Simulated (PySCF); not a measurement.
Gas-phase reaction: BH2Cl + 2 HCl → BCl3 + 2 H2

Method: PySCF energies plus ideal-gas RRHO corrections (1 bar). † marks an energy on the PBE0/def2-TZVP geometry and frequencies; other levels use their own. MP2 and CCSD(T) freeze the core. 6-31G* has spherical d functions here. All species are closed-shell singlets. B3LYP is the form with VWN-RPA correlation. BH2Cl: computed as isolated molecules; such fragments, hydroxides, amides, oligomers or adducts are transient or little studied in the gas. MP2 isn't extrapolated to the basis-set limit; its ΔH°(298 K) is -166.3 kJ in def2-SVP and -152.6 kJ in def2-TZVPP. CCSD(T) isn't extrapolated to the basis-set limit; its ΔH°(298 K) is -149.2 kJ in def2-SVP and -132.9 kJ in def2-TZVPP. The harmonic model lacks anharmonicity and excited electronic states, which grow with temperature; levels with a mode under 35 cm⁻¹ are left out.

ΔH° and ΔS° at 298 K: B3LYP/6-31G* -153 kJ, -58 J/K; CCSD(T)/def2-TZVPP† -133 kJ, -57 J/K; HF/6-31G* -113 kJ, -59 J/K; MP2/def2-SVP† -166 kJ, -57 J/K; MP2/def2-TZVPP† -153 kJ, -57 J/K.

With the heat capacities included, give log10 K (1 bar) at 500, 1400, 1600, 2000, 2500 K from B3LYP/6-31G*, CCSD(T)/def2-TZVPP†, HF/6-31G*, MP2/def2-SVP†, MP2/def2-TZVPP†.


| T (K) | B3LYP/6-31G* | CCSD(T)/def2-TZVPP† | HF/6-31G* | MP2/def2-SVP† | MP2/def2-TZVPP† |
|---|---|---|---|---|---|
| 500 | 13.1 | 11.0 | 8.8 | 14.5 | 13.1 |
| 1400 | 3.4 | 2.7 | 1.9 | 3.9 | 3.4 |
| 1600 | 2.8 | 2.1 | 1.4 | 3.2 | 2.8 |
| 2000 | 1.9 | 1.4 | 0.8 | 2.3 | 1.9 |
| 2500 | 1.2 | 0.8 | 0.3 | 1.5 | 1.2 |
